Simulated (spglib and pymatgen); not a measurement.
**Hf4CuP in P4/mcc**

```cif
data_Cu2Hf8P2
_chemical_formula_sum 'Hf8 Cu2 P2'
_space_group_name_H-M_alt 'P4/mcc'
_space_group_IT_number 124
_space_group_name_Hall '-P 4 2c'
_cell_length_a 6.48772
_cell_length_b 6.48772
_cell_length_c 5.21554
_cell_angle_alpha 90.000
_cell_angle_beta 90.000
_cell_angle_gamma 90.000
loop_
_atom_site_label
_atom_site_type_symbol
_atom_site_symmetry_multiplicity
_atom_site_Wyckoff_symbol
_atom_site_fract_x
_atom_site_fract_y
_atom_site_fract_z
_atom_site_occupancy
Hf1 Hf 8 m 0.15891 0.34632 0.00000 1
Cu1 Cu 2 a 0.00000 0.00000 0.25000 1
P1 P 2 c 0.50000 0.50000 0.25000 1
```

Question: Do the factor-group analysis of the Γ-point phonons.

Answer: Point group 4/mmm, 12 atoms in the primitive cell, 36 modes. Γ = 2A1g + 4A2g + 2B1g + 2B2g + 4Eg + A1u + 3A2u + B1u + B2u + 6Eu. Acoustic: A2u + Eu. IR active: 2A2u + 5Eu. Raman active: 2A1g + 2B1g + 2B2g + 4Eg. Silent: 4A2g + A1u + B1u + B2u. (Labels as in phonopy's character tables, standard setting.)

Coordinates from mp-1103352 of the Materials Project (computed, not measured). (spglib and pymatgen; tolerance 0.01 Å.)
